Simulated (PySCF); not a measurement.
Gas-phase reaction: 2 Al(OH)₃ + 2 AlHCl₂ = 4 AlOH + 4 HCl + O₂

Method: PySCF energies (xtb for GFN2) plus ideal-gas RRHO corrections (1 bar). S°(298 K) at PBE0/def2-TZVP differs from the NASA 1993 table for AlOH (+24 J/mol/K); whether the harmonic model or the table's entry is off was not settled. † marks an energy on the PBE0/def2-TZVP geometry and frequencies; other levels use their own. Open shells (unrestricted): O₂ (multiplicity 3); the rest are closed-shell singlets. GFN2 has no spin-polarisation term. Al(OH)₃, AlHCl₂: computed as isolated molecules; such fragments, hydroxides, amides, oligomers or adducts are transient or little studied in the gas. The harmonic model lacks anharmonicity and excited electronic states, which grow with temperature; levels with a mode under 35 cm⁻¹ are left out. Soft modes under 120 cm⁻¹ make the harmonic entropy rough for AlOH.

```csv
level,"ΔE electronic, kJ","ΔH°(298 K), kJ","ΔS°(298 K), J/K","ΔG°(2000 K), kJ"
GFN2-xTB,2179,2148,630,962
HF/def2-TZVP†,1566,1530,730,111
M06-2X/def2-TZVP†,1634,1598,730,179
PBE/def2-SVP,1494,1462,667,179
PBE/def2-TZVP†,1512,1476,730,57
PBE0/def2-SVP†,1565,1529,730,110
PBE0/def2-TZVP,1584,1548,730,129
r2SCAN/def2-TZVP†,1667,1631,730,212
LDA/def2-TZVP†,1639,1603,730,184
ωB97X-V/def2-TZVP†,1634,1598,730,179
```
ΔH° is lowest at PBE/def2-SVP and highest at GFN2-xTB. No reference value is set beside these.
